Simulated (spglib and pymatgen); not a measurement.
This cell was written in a non-standard basis with a shifted origin.

```xyz
6
Lattice="4.5663 -11.6088 7.0692 2.0281 -1.0388 -5.6056 9.5018 -17.2143 6.6277" Properties=species:S:1:pos:R:3 pbc="T T T"
Eu     6.3611   -11.3084     0.7446
Eu     9.5909   -19.1365     8.2626
Si     4.6871    -9.9331     3.1500
Si     6.0069   -11.6449     3.9447
Si    11.2648   -20.5117     5.8572
Si     9.9450   -18.8000     5.0625
```

Task: What is the symmetry of this crystal? Give space group, standard cell and sites.

Result: Tetragonal, point group 4/mmm, Pearson symbol tI12; the primitive cell holds 6 atoms. Sites, in one of the equivalent choices of origin:

Space group I4₁/amd, origin choice 1 (No. 141); a = 4.2787 Å, b = 4.2787 Å, c = 13.6851 Å, α = 90.00°, β = 90.00°, γ = 90.00°

```tsv
atom	site	symmetry	x	y	z
Eu	4a	-4m2	0.0000	0.0000	0.0000
Si	8e	2mm.	0.0000	0.0000	0.4159
```

The structure is the DFT-relaxed one (GGA, GGA+U or r2SCAN) of Materials Project entry mp-1072248. Worked out with spglib and pymatgen to 0.01 Å.
